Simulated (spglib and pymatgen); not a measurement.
Nb$_{4}$NiP in P4/mcc

```cif
data_Nb8Ni2P2
_chemical_formula_sum 'Nb8 Ni2 P2'
_space_group_name_H-M_alt 'P4/mcc'
_space_group_IT_number 124
_space_group_name_Hall '-P 4 2c'
_cell_length_a 6.16435
_cell_length_b 6.16435
_cell_length_c 4.99120
_cell_angle_alpha 90.000
_cell_angle_beta 90.000
_cell_angle_gamma 90.000
loop_
_atom_site_label
_atom_site_type_symbol
_atom_site_symmetry_multiplicity
_atom_site_Wyckoff_symbol
_atom_site_fract_x
_atom_site_fract_y
_atom_site_fract_z
_atom_site_occupancy
Nb1 Nb 8 m 0.33957 0.16427 0.00000 1
Ni1 Ni 2 a 0.00000 0.00000 0.25000 1
P1 P 2 c 0.50000 0.50000 0.25000 1
```

### Question
What layers does a cut along (110) meet, and what is the surface unit cell?

### Answer
Surface mesh 4.991 Å × 8.718 Å, angle 90.0°, area 43.51 Å². The stacking repeats (up to a lateral shift) every 4.359 Å. Layers (atoms within 0.1 Å grouped), per mesh:

| layer | height (Å) | atoms | gap to next (Å) |
|---|---|---|---|
| 1 | 0.00 | Nb2 | 0.76 |
| 2 | 0.76 | Ni2 P2 | 0.76 |
| 3 | 1.53 | Nb2 | 1.42 |
| 4 | 2.94 | Nb4 | 1.42 |

Structure: Materials Project mp-1103609, relaxed with DFT. By spglib and pymatgen, symprec 0.01 Å.
